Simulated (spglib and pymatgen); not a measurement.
An unreduced description of a crystal follows.

```yaml
crystal:
  lattice:
    - [-10.59745, 15.27225, -3.73577]
    - [-10.59745, 0.00000, 0.00000]
    - [10.59745, 15.27225, 0.00000]
  atoms:
    - { symbol: As, position: [0.62019, 0.34064, 0.10996] }
    - { symbol: As, position: [0.12019, 0.93892, 0.41592] }
    - { symbol: As, position: [0.12019, 0.84306, 0.20362] }
    - { symbol: As, position: [0.62019, 0.20213, 0.85973] }
    - { symbol: As, position: [0.12019, 0.39049, 0.19172] }
    - { symbol: As, position: [0.62019, 0.57985, 0.75981] }
    - { symbol: As, position: [0.62019, 0.10221, 0.25981] }
    - { symbol: As, position: [0.62019, 0.04172, 0.60996] }
    - { symbol: As, position: [0.62019, 0.44134, 0.50958] }
    - { symbol: As, position: [0.12019, 0.72662, 0.70362] }
    - { symbol: As, position: [0.12019, 0.05536, 0.91592] }
    - { symbol: As, position: [0.12019, 0.62659, 0.92782] }
    - { symbol: As, position: [0.12019, 0.39149, 0.42782] }
    - { symbol: As, position: [0.12019, 0.15539, 0.69172] }
    - { symbol: As, position: [0.62019, 0.74026, 0.00958] }
    - { symbol: As, position: [0.62019, 0.67977, 0.35973] }
    - { symbol: Ge, position: [0.62019, 0.11678, 0.95837] }
    - { symbol: Ge, position: [0.62019, 0.66520, 0.66117] }
    - { symbol: Ge, position: [0.12019, 0.45444, 0.58018] }
    - { symbol: Ge, position: [0.12019, 0.91362, 0.53936] }
    - { symbol: Ge, position: [0.62019, 0.81958, 0.16117] }
    - { symbol: Ge, position: [0.62019, 0.96240, 0.45837] }
    - { symbol: Ge, position: [0.12019, 0.32754, 0.03936] }
    - { symbol: Ge, position: [0.12019, 0.86836, 0.08018] }
```

Task: Reduce this cell to its standard setting and name the space group.

Result: Orthorhombic, point group mmm, Pearson symbol oP24; the primitive cell holds 24 atoms. Sites, in one of the equivalent choices of origin:

Space group Pbam (No. 55); a = 10.597 Å, b = 15.272 Å, c = 3.736 Å, α = 90.00°, β = 90.00°, γ = 90.00°

```csv
atom,site,symmetry,x,y,z
Ge,4g,..m,0.4228,0.1486,0.0000
Ge,4h,..m,0.2070,0.2704,0.5000
As,4g,..m,0.3505,0.3002,0.0000
As,4g,..m,0.2388,0.0500,0.0000
As,4h,..m,0.1176,0.1180,0.5000
As,4h,..m,0.0582,0.3939,0.5000
```

The structure is the DFT-relaxed one (GGA, GGA+U or r2SCAN) of Materials Project entry mp-17524. By spglib and pymatgen, symprec 0.01 Å.
